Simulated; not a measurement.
CaO (rock salt), cut as (110) film, 5 layers, bare. Cell contents Ca5O5; atoms relaxed. k-points: Γ-centred 6×8×1 mesh; occupations: Fermi-Dirac, 0.020 eV; spin polarisation not allowed. Spin-orbit coupling is left out.

 The relaxation kept the symmetry of its start, so a lower minimum of less symmetry isn't excluded. The in-plane lattice is held at the bulk value. The smallest surface cell admits no reconstruction.

**Question.** What electronic structure (gap or metallic character, levels against vacuum) and energy does PBE give?

**Answer.** 
| Property | Value |
|---|---|
| electronic character | not metallic |
| Kohn-Sham band gap | 2.00 eV |
| character of the gap on the mesh and a band path of the cell's zone | direct |
| k-point of the valence-band top (reciprocal lattice units) | (0.000, 0.000, 0.000) |
| k-point of the conduction-band bottom (reciprocal lattice units) | (0.000, 0.000, 0.000) |
| depth of the highest filled level under the vacuum level | 3.53 eV |
| depth of the lowest empty level under the vacuum level | 1.53 eV |
| weight of the highest filled level on the outer atoms | 0.77 |
| weight of the lowest empty level on the outer atoms | 0.90 |
| electron mass at the zone centre | 0.97 mₑ along the first reciprocal vector, 0.66 mₑ along the second reciprocal vector |
| hole mass of the top band at the zone centre | 4.3 mₑ along the first reciprocal vector, 0.59 mₑ along the second reciprocal vector |
| excess energy per atom over the reference cells Ca2O2 | 0.310 eV/atom |
| excess energy per area of one face | 1.50 J/m² |
| change of bonding against the cut | none |
| number of neighbours within 2.747 Å | 4 for 4 atoms, 6 for 6 atoms |
| mean Ca-O distance (least to greatest) | 2.389 Å (2.279 to 2.465) |
